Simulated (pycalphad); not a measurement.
Computed with pycalphad from the COST 507 light-alloy database (1999), at 1 atm. No gas phase is included, though pure Zn would boil below 1177 °C. The database dates from 1999; later assessments differ in places, in temperatures and in the compounds included. Diffusion is slow at the low end, where real alloys seldom reach equilibrium.

# Al-94.8Zn (at.%): equilibrium cooling sequence

```json
[
 {"T (°C)": "401.0", "phases above": "liquid", "phases below": "hcp (Zn) + liquid"},
 {"T (°C)": "380.9", "phases above": "hcp (Zn) + liquid", "phases below": "fcc + hcp (Zn)"}
]
```

Changes were sought between steps of 20 K, so a narrower field can be missed.
